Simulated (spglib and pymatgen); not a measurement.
## Rb2P2Pt: one structure

This cell was written in a non-standard basis with a shifted origin.

```xyz
10
Lattice="3.1981 7.0221 6.4087 4.6226 14.4174 3.9970 -4.3201 -5.2099 7.4029" Properties=species:S:1:pos:R:3 pbc="T T T"
P      1.9699     8.1419    11.8569
P      2.0800    11.7693    14.1465
P      0.4294     3.8991     9.0069
P      4.9419    14.6892    10.7144
Pt    -0.3994     2.5094     7.2276
Pt     5.6710    15.8342     8.7290
Rb     4.8094    12.7082     7.6909
Rb     1.7873    11.2395    10.3946
Rb     6.5326    18.9601     9.7671
Rb     2.0365     8.1968     8.0575
```

Q: Find the space group, the conventional cell and the occupied Wyckoff positions.

A: Orthorhombic, point group mmm, Pearson symbol oS20; the primitive cell holds 10 atoms. Sites, in one of the equivalent choices of origin:

Space group Cmcm (No. 63); a = 6.5583 Å, b = 14.3922 Å, c = 6.1703 Å, α = β = γ = 90.00°

```
atom  site  symmetry       x       y       z
----  ----  --------  ------  ------  ------
Rb      4c       m2m  0.0000  0.2109  0.7500
Rb      4c       m2m  0.0000  0.4203  0.2500
P       8g       ..m  0.1657  0.1036  0.2500
Pt      4a     2/m..  0.0000  0.0000  0.0000
```

Structure: Materials Project mp-1205641, relaxed with DFT. (spglib and pymatgen; tolerance 0.01 Å.)
